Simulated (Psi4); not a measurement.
ClO₃Re, singlet, at a GFN2-xTB geometry (such geometries of metal compounds can be far from the true shape) (core potentials on Re); Psi4 with CAM-B3LYP/def2-SVP.

The Psi4 input:
```
memory 2 GB

molecule {
0 1
Re    0.16812656   -0.01347504   -0.11910118
O     1.15972568    1.26571270    0.26276853
O     0.90492451   -1.46700243    0.21226182
O    -0.32992847    0.06225496   -1.70391054
Cl   -1.55807447    0.12487682    1.10374294
}

set {
  basis def2-svp
}

energy('cam-b3lyp')
print_variables()
```

### Question
What does Psi4 print? Leave out banner, timings and long lists.

### Answer

```
   => Loading Basis Set <=

    Name: DEF2-SVP
    Role: ORBITAL
    Keyword: BASIS

    !!!  WARNING: ECP capability is in beta. Please check occupations closely.  !!!

         ---------------------------------------------------------
                                   SCF
               by Justin Turney, Rob Parrish, Andy Simmonett
                          and Daniel G. A. Smith
                              RKS Reference
         ---------------------------------------------------------

  ==> Geometry <==

    Molecular point group: c1
    Full point group: C1

    Geometry (in Angstrom), charge = 0, multiplicity = 1:

       Center              X                  Y                   Z               Mass
    ------------   -----------------  -----------------  -----------------  -----------------
         RE           0.150732288975    -0.012080918719    -0.106779043197   186.955750100000
         O            1.142331408975     1.267106821281     0.275090666803    15.994914619570
         O            0.887530238975    -1.465608308719     0.224583956803    15.994914619570
         O           -0.347322741025     0.063649081281    -1.691588403197    15.994914619570
         CL          -1.575468741025     0.126270941281     1.116065076803    34.968852682000

  Running in c1 symmetry.

  Rotational constants: A =      0.13987  B =      0.07651  C =      0.07651 [cm^-1]
  Rotational constants: A =   4193.14722  B =   2293.57994  C =   2293.57994 [MHz]
  Nuclear repulsion =  285.660841118122107

  Charge       = 0
  Multiplicity = 1
  Electrons    = 56
  Nalpha       = 28
  Nbeta        = 28

  ==> Algorithm <==

  SCF Algorithm Type is DF.
  DIIS enabled.
  MOM disabled.
  Fractional occupation disabled.
  Guess Type is SAD.
  Energy threshold   = 1.00e-06
  Density threshold  = 1.00e-06
  Integral threshold = 1.00e-12

  ==> Primary Basis <==

  Basis Set: DEF2-SVP
    Blend: DEF2-SVP
    Number of shells: 38
    Number of basis functions: 92
    Number of Cartesian functions: 101
    Spherical Harmonics?: true
    Max angular momentum: 3

  Core potential: DEF2-SVP
    Number of shells: 4
    Number of ECP primitives: 10
    Number of ECP core electrons: 60
    Max angular momentum: 3

  ==> DFT Potential <==

   => LibXC <=

    Version 7.1.2
    S. Lehtola, C. Steigemann, M. J. T. Oliveira, and M. A. L. Marques,  SoftwareX 7, 1–5 (2018) (10.1016/j.softx.2017.11.002)

   => Composite Functional: CAM-B3LYP <=

    CAM-B3LYP Hyb-GGA Exchange-Correlation Functional

    T. Yanai, D. P. Tew, and N. C. Handy,  Chem. Phys. Lett. 393, 51 (2004) (10.1016/j.cplett.2004.06.011)

    Deriv               =              1
    GGA                 =           TRUE
    Meta                =          FALSE

    Exchange Hybrid     =           TRUE
    MP2 Hybrid          =          FALSE

   => Exchange Functionals <=

    0.3500         Becke 88 [omega = 0.3300]
    0.4600   Short-range recipe for B88 functional - erf [omega = 0.3300]

   => Exact (HF) Exchange <=

    0.4600            HF,LR [omega = 0.3300]
    0.1900               HF

   => Correlation Functionals <=

    0.1900   Vosko, Wilk & Nusair (VWN5)
    0.8100   Lee, Yang & Parr

   => LibXC Density Thresholds  <==

    XC_HYB_GGA_XC_CAM_B3LYP:  1.00E-14

   => Molecular Quadrature <=

    Radial Scheme          =       TREUTLER
    Pruning Scheme         =           NONE
    Nuclear Scheme         =       TREUTLER

    Blocking Scheme        =         OCTREE
    BS radius alpha        =              1
    Pruning alpha          =              1
    Radial Points          =             75
    Spherical Points       =            302
    Total Points           =         108593
    Total Blocks           =            901
    Max Points             =            256
    Max Functions          =             89
    Weights Tolerance      =       1.00E-15

   => Loading Basis Set <=

    Name: (DEF2-SVP AUX)
    Role: JKFIT
    Keyword: DF_BASIS_SCF

  ==> Integral Setup <==

  SCF_SUBTYPE=INCORE selected. In-core MEM_DF algorithm will be used.
  Using in-core AOs.

  ==> MemDFJK: Density-Fitted J/K Matrices <==

    J tasked:                   Yes
    K tasked:                   Yes
    wK tasked:                  Yes
    Omega:                3.300E-01
    Algorithm:                 Core
    Schwarz Cutoff:           1E-12
    Mask sparsity (%):       1.3941
    Fitting Condition:        1E-10

   => Auxiliary Basis Set <=

  Basis Set: (DEF2-SVP AUX)
    Blend: DEF2-UNIVERSAL-JKFIT
    Number of shells: 158
    Number of basis functions: 586
    Number of Cartesian functions: 775
    Spherical Harmonics?: true
    Max angular momentum: 6

  Minimum eigenvalue in the overlap matrix is 7.1984829287E-03.
  Reciprocal condition number of the overlap matrix is 1.6831146437E-03.
    Using symmetric orthogonalization.

  ==> Pre-Iterations <==

  SCF Guess: Superposition of Atomic Densities via on-the-fly atomic UHF (no occupation information).

   -------------------------
    Irrep   Nso     Nmo
   -------------------------
     A         92      92
   -------------------------
    Total      92      92
   -------------------------

  ==> Iterations <==

                           Total Energy        Delta E     RMS |[F,P]|

   @DF-RKS iter SAD:  -762.66940228333931   -7.62669e+02   0.00000e+00
   @DF-RKS iter   1:  -762.61160907616249    5.77932e-02   1.85832e-02 ADIIS/DIIS
   @DF-RKS iter   2:  -757.25050471852285    5.36110e+00   4.21893e-02 ADIIS/DIIS
   @DF-RKS iter   3:  -763.73773964496820   -6.48723e+00   5.68269e-03 ADIIS/DIIS
   @DF-RKS iter   4:  -763.79607807895115   -5.83384e-02   3.50372e-03 ADIIS/DIIS
   @DF-RKS iter   5:  -763.83231140763235   -3.62333e-02   1.05845e-03 ADIIS/DIIS
   @DF-RKS iter   6:  -763.83541406043571   -3.10265e-03   4.13302e-04 ADIIS/DIIS
   @DF-RKS iter   7:  -763.83593025446032   -5.16194e-04   1.14375e-04 ADIIS/DIIS
   @DF-RKS iter   8:  -763.83596913933604   -3.88849e-05   3.48987e-05 DIIS
   @DF-RKS iter   9:  -763.83597277214426   -3.63281e-06   1.25242e-05 DIIS
   @DF-RKS iter  10:  -763.83597343235078   -6.60207e-07   2.95931e-06 DIIS
   @DF-RKS iter  11:  -763.83597349837544   -6.60247e-08   6.41594e-07 DIIS
  Energy and wave function converged.

  ==> Post-Iterations <==

   Electrons on quadrature grid:
      Ntotal   =   56.0000085111 ; deviation = 8.511e-06

    Orbital Energies [Eh]
    ---------------------

    Doubly Occupied:

       1A   -101.638429     2A    -19.273020     3A    -19.272906
       4A    -19.272895     5A     -9.597418     6A     -7.364213
       7A     -7.358418     8A     -7.358418     9A     -3.479699
      10A     -2.042548    11A     -2.042547    12A     -2.031962
      13A     -1.070705    14A     -1.040685    15A     -1.040681
      16A     -0.968719    17A     -0.582953    18A     -0.582949
      19A     -0.575521    20A     -0.566978    21A     -0.566974
      22A     -0.509500    23A     -0.450626    24A     -0.450624
      25A     -0.448242    26A     -0.424484    27A     -0.424244
      28A     -0.424235

    Virtual:

      29A     -0.067840    30A     -0.067837    31A     -0.032724
      32A      0.029359    33A      0.045803    34A      0.045805
      35A      0.097314    36A      0.109575    37A      0.109577
      38A      0.250535    39A      0.340245    40A      0.340246
      41A      0.342046    42A      0.365811    43A      0.365813
      44A      0.622086    45A      0.665696    46A      0.678049
      47A      0.678050    48A      0.779793    49A      0.779801
      50A      0.817820    51A      0.860579    52A      0.860581
      53A      0.976383    54A      0.976385    55A      0.991429
      56A      1.028926    57A      1.028932    58A      1.034592
      59A      1.103902    60A      1.123641    61A      1.123648
      62A      1.149511    63A      1.187532    64A      1.187534
      65A      1.233771    66A      1.290097    67A      1.290109
      68A      1.366436    69A      1.422884    70A      1.422888
      71A      1.497932    72A      1.572366    73A      1.572368
      74A      1.676707    75A      1.730323    76A      2.622356
      77A      2.643856    78A      2.643897    79A      2.678139
      80A      2.678169    81A      2.700037    82A      2.817482
      83A      2.817488    84A      2.899159    85A      2.964232
      86A      2.964234    87A      3.079018    88A      3.258561
      89A      3.258570    90A      3.514244    91A     64.547679
      92A    504.052670

    Final Occupation by Irrep:
              A
    DOCC [    28 ]
    NA   [    28 ]
    NB   [    28 ]

  @DF-RKS Final Energy:  -763.83597349837544

   => Energetics <=

    Nuclear Repulsion Energy =            285.6608411181221072
    One-Electron Energy =               -1645.3690206640094402
    Two-Electron Energy =                 642.4523814286386596
    DFT Exchange-Correlation Energy =     -46.5801753811267787
    Empirical Dispersion Energy =           0.0000000000000000
    VV10 Nonlocal Energy =                  0.0000000000000000
    Total Energy =                       -763.8359734983754379

Computation Completed

Properties will be evaluated at   0.000000,   0.000000,   0.000000 [a0]

Properties computed using the SCF density matrix

 Multipole Moments:

 ------------------------------------------------------------------------------------
     Multipole            Electronic (a.u.)      Nuclear  (a.u.)        Total (a.u.)
 ------------------------------------------------------------------------------------

 L = 1.  Multiply by 2.5417464519 to convert [e a0] to [Debye]
 Dipole X            :         20.3227433          -20.9035325           -0.5807892
 Dipole Y            :         -1.6288294            1.6753801            0.0465507
 Dipole Z            :        -14.3966390           14.8081026            0.4114635
 Magnitude           :                                                    0.7132919

 ------------------------------------------------------------------------------------

  Variable Map:
  ----------------------------------------------------------------------------
  "CURRENT ENERGY"              =>    -763.835973498375
  "CURRENT REFERENCE ENERGY"    =>    -763.835973498375
  "DD SOLVATION ENERGY"         =>       0.000000000000
  "DFT FUNCTIONAL TOTAL ENERGY" =>    -763.835973498375
  "DFT TOTAL ENERGY"            =>    -763.835973498375
  "DFT VV10 ENERGY"             =>       0.000000000000
  "DFT XC ENERGY"               =>     -46.580175381127
  "GRID ELECTRONS ALPHA"        =>      28.000004255535
  "GRID ELECTRONS BETA"         =>      28.000004255535
  "GRID ELECTRONS TOTAL"        =>      56.000008511071
  "NUCLEAR REPULSION ENERGY"    =>     285.660841118122
  "ONE-ELECTRON ENERGY"         =>   -1645.369020664009
  "PCM POLARIZATION ENERGY"     =>       0.000000000000
  "PE ENERGY"                   =>       0.000000000000
  "SCF ITERATION ENERGY"        =>    -763.835973498375
  "SCF ITERATIONS"              =>      11.000000000000
  "SCF TOTAL ENERGY"            =>    -763.835973498375
  "TWO-ELECTRON ENERGY"         =>     642.452381428639
  "XC GRID RADIAL POINTS"       =>      75.000000000000
  "XC GRID SPHERICAL POINTS"    =>     302.000000000000
  "XC GRID TOTAL POINTS"        =>  108593.000000000000

  Array Variable Map:
  ----------------------------------------------------------------------------
  "CURRENT DIPOLE"              =>      -0.580789178939 ... 0.411463547735 1 by 3
  "SCF DIPOLE"                  =>      -0.580789178939 ... 0.411463547735 1 by 3
  "SCF TOTAL ENERGIES"          =>    -762.669402283339 ... -763.835973498375 1 by 12
```
